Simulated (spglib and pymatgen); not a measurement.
NiMoP2: one structure

A powder of NiMoP2 is hexagonal.

Simulated powder pattern, Cu Kα, λ = 1.54184 Å (kinematic, ideal powder, no thermal factors, no anomalous dispersion; the 18 strongest lines at most, above 1 %, up to 2θ = 90°):

```json
[
 {"2θ (°)": "15.93", "I/Imax (%)": "3.2"},
 {"2θ (°)": "31.00", "I/Imax (%)": "70"},
 {"2θ (°)": "32.05", "I/Imax (%)": "8.8"},
 {"2θ (°)": "32.18", "I/Imax (%)": "13"},
 {"2θ (°)": "35.04", "I/Imax (%)": "8.1"},
 {"2θ (°)": "39.58", "I/Imax (%)": "8.2"},
 {"2θ (°)": "45.29", "I/Imax (%)": "100"},
 {"2θ (°)": "49.13", "I/Imax (%)": "1.3"},
 {"2θ (°)": "55.15", "I/Imax (%)": "37"},
 {"2θ (°)": "64.62", "I/Imax (%)": "7.9"},
 {"2θ (°)": "65.30", "I/Imax (%)": "9.8"},
 {"2θ (°)": "67.26", "I/Imax (%)": "2.1"},
 {"2θ (°)": "67.33", "I/Imax (%)": "5.8"},
 {"2θ (°)": "69.99", "I/Imax (%)": "1.4"},
 {"2θ (°)": "74.04", "I/Imax (%)": "22"},
 {"2θ (°)": "75.96", "I/Imax (%)": "11"},
 {"2θ (°)": "76.95", "I/Imax (%)": "2.3"},
 {"2θ (°)": "89.99", "I/Imax (%)": "6.4"}
]
```

Question: Assign Miller indices and find the cell.

Answer: Centring P, a = b = 3.331 Å, c = 11.125 Å, α = β = 90.00°, γ = 120.00°. Lines: 15.93° (0002), 31.00° (1 0 -1 0), 32.05° (1 0 -1 1), 32.18° (0004), 35.04° (1 0 -1 2), 39.58° (1 0 -1 3), 45.29° (1 0 -1 4), 49.13° (0006), 55.15° (1 1 -2 0), 64.62° (2 0 -2 0), 65.30° (1 1 -2 4), 67.26° (1 0 -1 7), 67.33° (0008), 69.99° (2 0 -2 3), 74.04° (2 0 -2 4), 75.96° (1 0 -1 8), 76.95° (1 1 -2 6), 89.99° (2 1 -3 0). The structure behind the pattern has space group P6₃/mmc (No. 194); the lines alone need not fix it.

Coordinates from mp-10208 of the Materials Project (computed, not measured). Analysis: spglib and pymatgen, 0.01 Å.
